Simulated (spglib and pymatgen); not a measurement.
```cif
data_Ni4P4Tm4
_chemical_formula_sum 'Tm4 Ni4 P4'
_space_group_name_H-M_alt 'P63/mmc'
_space_group_IT_number 194
_space_group_name_Hall '-P 6c 2c'
_cell_length_a 3.84395
_cell_length_b 3.84395
_cell_length_c 15.10480
_cell_angle_alpha 90.000
_cell_angle_beta 90.000
_cell_angle_gamma 120.000
loop_
_atom_site_label
_atom_site_type_symbol
_atom_site_symmetry_multiplicity
_atom_site_Wyckoff_symbol
_atom_site_fract_x
_atom_site_fract_y
_atom_site_fract_z
_atom_site_occupancy
Tm1 Tm 2 a 0.00000 0.00000 0.00000 1
Tm2 Tm 2 b 0.00000 0.00000 0.25000 1
Ni1 Ni 4 f 0.33333 0.66667 0.12983 1
P1 P 4 f 0.66667 0.33333 0.12211 1
```

Question: How many optical modes are there at Γ, of which symmetry, and which show in IR and Raman spectra?

Answer: Point group 6/mmm, 12 atoms in the primitive cell, 36 modes. Γ = 2A1g + 3B1g + 2E1g + 3E2g + 4A2u + 3B2u + 4E1u + 3E2u. Acoustic: A2u + E1u. IR active: 3A2u + 3E1u. Raman active: 2A1g + 2E1g + 3E2g. Silent: 3B1g + 3B2u + 3E2u. (Labels as in phonopy's character tables, standard setting.)

Coordinates from mp-1102558 of the Materials Project (computed, not measured). Analysis: spglib and pymatgen, 0.01 Å.
